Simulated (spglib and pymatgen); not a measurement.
```yaml
crystal:
  lattice:
    - [4.03938, 0.00000, 0.00000]
    - [-2.01969, 3.49821, 0.00000]
    - [0.00000, 0.00000, 8.28939]
  atoms:
    - { symbol: Eu, position: [0.00000, 0.00000, 0.00000] }
    - { symbol: Eu, position: [0.00000, 0.00000, 0.50000] }
    - { symbol: Cu, position: [0.66667, 0.33333, 0.25000] }
    - { symbol: Cu, position: [0.33333, 0.66667, 0.75000] }
    - { symbol: P, position: [0.66667, 0.33333, 0.75000] }
    - { symbol: P, position: [0.33333, 0.66667, 0.25000] }
```

Task: Give the reciprocal lattice vectors (with 2π) and the volume of the Brillouin zone.

Result: rows in 1/Å:
```
1.5555  0.8981  0.0000
0.0000  1.7961  0.0000
0.0000  0.0000  0.7580
```

Zone volume 2.118 Å⁻³.

Task: Reduce the Γ-centred 12×12×4 Monkhorst–Pack mesh by symmetry and time reversal: how many points are left?

Result: 57 of 576.

Task: Give a standard band path and its points in this reciprocal basis.

Result: Several could match; the one computed here: the path of Hinuma et al. (seekpath, lattice type hP2): Γ–M, M–K, K–Γ, Γ–A, A–L, L–H, H–A, L–M, H–K.

| point | k1 | k2 | k3 |
|---|---|---|---|
| Γ | 0.0000 | 0.0000 | 0.0000 |
| M | 0.5000 | 0.0000 | 0.0000 |
| K | 0.3333 | 0.3333 | 0.0000 |
| A | 0.0000 | 0.0000 | 0.5000 |
| L | 0.5000 | 0.0000 | 0.5000 |
| H | 0.3333 | 0.3333 | 0.5000 |

Structure: Materials Project mp-21373, relaxed with DFT. Worked out with spglib and pymatgen to 0.01 Å.
